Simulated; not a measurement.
# Direct or indirect: Al2O3 (R-3c)

```
CELL_PARAMETERS angstrom
2.38025 1.37424 4.33187
-2.38025 1.37424 4.33187
0.00000 -2.74848 4.33187
ATOMIC_POSITIONS crystal
Al 0.85216 0.85216 0.85216
Al 0.64784 0.64784 0.64784
Al 0.14784 0.14784 0.14784
Al 0.35216 0.35216 0.35216
O 0.05668 0.75000 0.44332
O 0.75000 0.44332 0.05668
O 0.44332 0.05668 0.75000
O 0.94332 0.25000 0.55668
O 0.25000 0.55668 0.94332
O 0.55668 0.94332 0.25000
```

Method: PBE, independent particles, without spin-orbit coupling, line width 0.1 eV (Gaussian). The band structure gives a fundamental gap of 6.22 eV. The spectrum of vertical transitions near the edge:

```tsv
E (eV)	Im ε, E ∥ xy	Im ε, E ∥ z
5.76	0.00	0.00
5.88	0.00	0.00
6.00	0.00	0.00
6.12	0.00	0.01
6.24	0.07	0.11
6.36	0.24	0.27
6.48	0.36	0.38
6.60	0.44	0.45
6.72	0.49	0.51
6.84	0.54	0.56
6.96	0.58	0.60
7.08	0.62	0.64
7.20	0.66	0.69
7.32	0.70	0.72
7.44	0.73	0.75
```

(1) Is the gap direct or indirect, and about where do vertical transitions set in?

## Answers

(1) Direct: the band path has its least direct gap at the fundamental one, 6.22 eV, and the curves rise from there. Lines are broadened by 0.1 eV, which spreads the edge.

Wall times of the underlying runs (PBE, Al2O3, 10 atoms, k-mesh 6×6×6, cutoff 420 eV), all on 8 threads of Arm Neoverse V2, shared host:

| run | dense mesh | wall time |
| --- | --- | --- |
| SCF and bands | – | 1.5 s |
| SCF and optical response | 6×6×6 | 9.3 s |

[Logs are printed without paths, hosts, clocks, repeated set-up lines and the standing remarks that a program may print on its own settings, such as how far it seeks lower states.]
